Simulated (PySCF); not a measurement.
Gas-phase reaction: 2 SiHF + 3 SiH4 ⇌ SiH2F2 + 2 Si2H6

Method: PySCF energies plus ideal-gas RRHO corrections (1 bar). † marks an energy on the PBE0/def2-TZVP geometry and frequencies; other levels use their own. 6-31G* has spherical d functions here. All species are closed-shell singlets. B3LYP is the form with VWN-RPA correlation. SiHF: computed as isolated molecules; such fragments, hydroxides, amides, oligomers or adducts are transient or little studied in the gas. The harmonic model lacks anharmonicity and excited electronic states, which grow with temperature; levels with a mode under 35 cm⁻¹ are left out. Internal rotation in Si2H6 is treated as a harmonic vibration of one conformer, which makes the entropy rough.

| level | ΔE electronic, kJ | ΔH°(298 K), kJ | ΔS°(298 K), J/K | ΔG°(800 K), kJ |
|---|---|---|---|---|
| B3LYP/6-31G* | -402 | -382 | -283 | -161 |
| BLYP/def2-TZVP† | -361 | -342 | -282 | -123 |
| HF/6-31G* | -399 | -379 | -287 | -154 |
| PBE0/def2-QZVP† | -453 | -434 | -282 | -214 |
| PBE0/def2-TZVP | -454 | -435 | -282 | -216 |
| ωB97M-V/def2-TZVP† | -405 | -386 | -282 | -167 |
| ωB97X-V/def2-TZVP† | -447 | -428 | -282 | -208 |
ΔH° is lowest at PBE0/def2-TZVP and highest at BLYP/def2-TZVP†. No reference value is set beside these.
